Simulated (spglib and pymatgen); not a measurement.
Total pair distribution g(r) of the ideal crystal, all pairs weighted alike, broadened by a Gaussian of σ = 0.08 Å:

(r (Å), g(r)): (2.1, 0.00); (2.2, 0.07); (2.3, 0.99); (2.4, 3.33); (2.5, 2.52); (2.6, 0.46); (2.7, 0.87); (2.8, 4.33); (2.9, 4.96); (3.0, 1.77); (3.1, 0.31); (3.2, 0.02); (3.3, 0.00); (3.4, 0.00); (3.5, 0.00); (3.6, 0.00); (3.7, 0.00); (3.8, 0.00); (3.9, 0.00); (4.0, 0.06); (4.1, 0.83); (4.2, 2.38); (4.3, 1.71); (4.4, 2.06); (4.5, 2.72); (4.6, 0.85); (4.7, 0.33); (4.8, 1.85); (4.9, 2.56); (5.0, 0.75); (5.1, 0.05); (5.2, 0.01); (5.3, 0.28); (5.4, 1.24); (5.5, 1.43); (5.6, 1.62); (5.7, 1.76); (5.8, 0.58); (5.9, 0.05); (6.0, 0.00)

**Question.** Which structure gives this pair distribution?
A. ErMnNi4, F-43m (No. 216), a = b = c = 6.8923 Å, α = β = γ = 90.00°
B. MnNiO3, R-3, hexagonal axes (No. 148), a = b = 4.9099 Å, c = 13.5810 Å, α = β = 90.00°, γ = 120.00°
C. MnNiP, P-62m (No. 189), a = b = 5.8540 Å, c = 3.4640 Å, α = β = 90.00°, γ = 120.00°
D. Er2AlNi2, Immm (No. 71), a = 4.1422 Å, b = 5.3250 Å, c = 8.1362 Å, α = β = γ = 90.00°

**Answer.** A, ErMnNi4, F-43m (No. 216), a = b = c = 6.8923 Å, α = β = γ = 90.00°

Other candidates: Er2AlNi2, DFT-relaxed, Materials Project mp-1068244; MnNiO3, DFT-relaxed, Materials Project mp-19331; MnNiP, DFT-relaxed, Materials Project mp-975423.

Coordinates from mp-1077334 of the Materials Project (computed, not measured). By spglib and pymatgen, symprec 0.01 Å.
